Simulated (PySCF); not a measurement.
Gas-phase reaction: 2 CH₂Cl₂ + C₂H₂ (acetylene) + 6 H → 4 CH₃Cl

Energies from PySCF, thermal terms from the rigid-rotor harmonic-oscillator model, ideal gas at 1 bar. Table values come from the NASA 1993 polynomials. † marks an energy on the PBE0/def2-TZVP geometry and frequencies. MP2 and CCSD(T) freeze the core. Open shells (unrestricted): H (multiplicity 2); the rest are closed-shell singlets. B3LYP is the form with VWN-RPA correlation. MP2 isn't extrapolated to the basis-set limit; its ΔH°(298 K) is -1545.5 kJ in def2-SVP and -1597.3 kJ in def2-TZVPP. CCSD(T) isn't extrapolated to the basis-set limit; its ΔH°(298 K) is -1617.4 kJ in def2-SVP and -1667.3 kJ in def2-TZVPP. The harmonic model lacks anharmonicity and excited electronic states, which grow with temperature; levels with a mode under 35 cm⁻¹ are left out.

log10 K (1 bar standard state):

```tsv
T (K)	table	B3LYP/def2-TZVP†	BLYP/def2-TZVP†	CCSD(T)/def2-SVP†	MP2/def2-SVP†	MP2/def2-TZVPP†
600	118.9	120.5	116.6	114.1	107.8	112.3
1200	44.1	44.9	42.9	41.7	38.6	40.8
1600	25.1	25.7	24.3	23.3	21.0	22.7
1800	18.8	19.3	18.0	17.2	15.1	16.6
2000	13.7	14.1	13.0	12.2	10.3	11.7
```
Ten kJ in ΔG° is worth 0.87 decades in K at 600 K and 0.26 at 2000 K.
